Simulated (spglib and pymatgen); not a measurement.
**EuAl3Pd2: one structure**

```yaml
crystal:
  lattice:
    - [9.66850, 0.00000, 0.00000]
    - [-4.83425, 8.37317, 0.00000]
    - [0.00000, 0.00000, 4.34043]
  atoms:
    - { symbol: Eu, position: [0.66667, 0.33333, 0.50000] }
    - { symbol: Eu, position: [0.33333, 0.66667, 0.50000] }
    - { symbol: Eu, position: [0.00000, 0.00000, 0.00000] }
    - { symbol: Al, position: [0.69759, 0.69759, 0.50000] }
    - { symbol: Al, position: [0.30241, 0.30241, 0.50000] }
    - { symbol: Al, position: [0.00000, 0.69759, 0.50000] }
    - { symbol: Al, position: [0.00000, 0.30241, 0.50000] }
    - { symbol: Al, position: [0.30241, 0.00000, 0.50000] }
    - { symbol: Al, position: [0.69759, 0.00000, 0.50000] }
    - { symbol: Al, position: [0.50000, 0.50000, 0.00000] }
    - { symbol: Al, position: [0.00000, 0.50000, 0.00000] }
    - { symbol: Al, position: [0.50000, 0.00000, 0.00000] }
    - { symbol: Pd, position: [0.81601, 0.18399, 0.00000] }
    - { symbol: Pd, position: [0.18399, 0.81601, 0.00000] }
    - { symbol: Pd, position: [0.63202, 0.81601, 0.00000] }
    - { symbol: Pd, position: [0.36798, 0.18399, 0.00000] }
    - { symbol: Pd, position: [0.81601, 0.63202, 0.00000] }
    - { symbol: Pd, position: [0.18399, 0.36798, 0.00000] }
```

**Question.** Determine the space group and list the independent atoms.

**Answer.** Hexagonal, point group 6/mmm, Pearson symbol hP18; the primitive cell holds 18 atoms. Sites, in one of the equivalent choices of origin:

Space group P6/mmm (No. 191); a = b = 9.6685 Å, c = 4.3404 Å, α = β = 90.00°, γ = 120.00°

```
atom  site  symmetry       x       y       z
----  ----  --------  ------  ------  ------
Eu      2d      -6m2  0.3333  0.6667  0.5000
Eu      1a     6/mmm  0.0000  0.0000  0.0000
Al      6k       m2m  0.3024  0.3024  0.5000
Al      3f       mmm  0.0000  0.5000  0.0000
Pd      6l       mm2  0.1840  0.3680  0.0000
```

Structure: Materials Project mp-1189717, relaxed with DFT. Worked out with spglib and pymatgen to 0.01 Å.
